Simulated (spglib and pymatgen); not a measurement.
## Ta$_{2}$O$_{5}$: a form to analyse

```
CELL_PARAMETERS angstrom
      3.84085     0.00000     0.00000
      0.00000    13.03732     0.00000
      0.00000     0.00000     3.87416
ATOMIC_POSITIONS crystal
  Ta 0.00000 0.14580 0.02271
  Ta 0.00000 0.85420 0.02271
  Ta 0.50000 0.35420 0.97729
  Ta 0.50000 0.64580 0.97729
  O  0.50000 0.18523 0.00206
  O  0.50000 0.81477 0.00206
  O  0.00000 0.31477 0.99794
  O  0.00000 0.68523 0.99794
  O  0.00000 0.85107 0.50765
  O  0.00000 0.14893 0.50765
  O  0.50000 0.64893 0.49235
  O  0.50000 0.35107 0.49235
  O  0.50000 0.50000 0.99500
  O  0.00000 0.00000 0.00500
```

Compute the reciprocal basis b1, b2, b3 (a_i·b_j = 2π δ_ij).

rows in 1/Å:
```
1.6359  0.0000  0.0000
0.0000  0.4819  0.0000
0.0000  0.0000  1.6218
```

Zone volume 1.279 Å⁻³.

Reduce the Γ-centred 6×2×6 Monkhorst–Pack mesh by symmetry and time reversal: how many points are left?

32 of 72.

The structure is the DFT-relaxed one (GGA, GGA+U or r2SCAN) of Materials Project entry mp-1539317. By spglib and pymatgen, symprec 0.01 Å.
